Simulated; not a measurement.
The system is MnAlGe, space group P4/nmm.

```
Mn Al Ge
1.0
     3.91400    0.00000    0.00000
     0.00000    3.91400    0.00000
     0.00000    0.00000    5.93300
Mn Al Ge
2 2 2
Direct
  0.00000 0.00000 0.00000
  0.50000 0.50000 0.00000
  0.50000 0.00000 0.72700
  0.00000 0.50000 0.27300
  0.50000 0.00000 0.28000
  0.00000 0.50000 0.72000
```

Level of theory: PBE; plane-wave spin-polarised DFT, collinear, PAW, exchange couplings from one run's states; PAW set soft_1. Run with cutoff 420 eV, 8×8×8 k-mesh, Fermi-Dirac occupations, smearing width 0.05 eV, search for lower states off, 10×10×6 mesh for the sums, bands up to c64, PAW set soft 1, starting moments 1.8 1.8 0 0 0 0 μB. The run is spin-polarised. Functional: PBE. Couplings at constrained moments. The cell is a database entry; whether it is the phase that this substance takes at low temperature was not checked, so the results belong to this structure alone. The program's own search for lower states was off in the run that this rests on.

What does the calculation give for the J_ij?

The strongest coupling is positive, which favours parallel moments, and the two atoms that it joins are parallel in this run. The largest J_ij, 5.55 meV, joins Mn and Mn at 2.77 Å; values above a tenth of it reach out to 7.11 Å.

Table of the J_ij, nearest shells first. Convention: E = -sum over ordered pairs i != j of J_ij e_i.e_j, unit vectors, each pair twice; J > 0 favours parallel moments.

| from | to | distance (Å) | count | J_ij (meV) |
| --- | --- | --- | --- | --- |
| Mn1 | Mn | 2.77 | 4 | 5.55 |
| Mn1 | Mn | 3.91 | 4 | 3.13 |
| Mn1 | Mn | 5.54 | 4 | -0.594 |
| Mn1 | Mn | 5.93 | 2 | -0.120 |
| Mn1 | Mn | 6.19 | 8 | 0.784 |
| Mn1 | Mn | 6.55 | 8 | -0.460 |
| Mn1 | Mn | 7.11 | 8 | 0.857 |
| Mn1 | Mn | 7.83 | 4 | -0.124 |
| Mn1 | Mn | 8.11 | 8 | 0.155 |
| Mn1 | Mn | 8.30 | 4 | 0.0712 |
| Mn1 | Mn | 8.57 | 8 | -0.116 |
| Mn1 | Mn | 8.57 | 8 | 0.0468 |
| Mn1 | Mn | 8.75 | 8 | 0.0529 |
| Mn1 | Mn | 9.82 | 8 | -0.0179 |
| Mn1 | Mn | 9.98 | 8 | -0.112 |
| Mn1 | Mn | 10.20 | 8 | 0.0485 |
| Mn1 | Mn | 10.57 | 16 | 0.00603 |
| Mn1 | Mn | 11.07 | 4 | -0.0196 |
| Mn1 | Mn | 11.41 | 8 | 0.00689 |
| Mn1 | Mn | 11.61 | 8 | -0.0364 |
| Mn1 | Mn | 11.61 | 8 | 0.0269 |
| Mn1 | Mn | 11.74 | 4 | 0.117 |

Measured cost of this study's runs, whether or not they are used above (PBE, spin-polarised, MnAlGe, cutoff 420 eV), all on 4 threads of Arm Neoverse V2, shared host:

| run | atoms | k-mesh | runs | wall time |
| --- | --- | --- | --- | --- |
| SCF | 6 | 8×8×8 | 2 | 12 to 24 s each |
| SCF | 12 | 8×8×4 | 2 | 14 s each |
| SCF | 12 | 8×4×8 | 1 | 29 s |
| SCF | 12 | 4×8×8 | 1 | 18 s |
| SCF, exchange couplings and bands, from a saved state | 6 | 8×8×8 | 1 | 14 min |
| SCF (altered settings) | 6 | 10×10×6 | 1 | 4.8 s |

Each time is that of one step. Some steps read the files of earlier runs, which need not all be listed here.

[Logs and program files are shortened in this print: banners, set-up blocks, solver, clock and traceback lines can be left out without a mark of their own.]

[Logs are printed without paths, hosts, clocks, repeated set-up lines and the standing remarks that a program may print on its own settings, such as how far it seeks lower states.]

[Hosts, paths, dates, database ids (printed as entryN), source tags and the programs' standing remarks are cut or masked in the printed files.]

[Where a cell is said to come from a database of computed structures, the database is the Materials Project.]
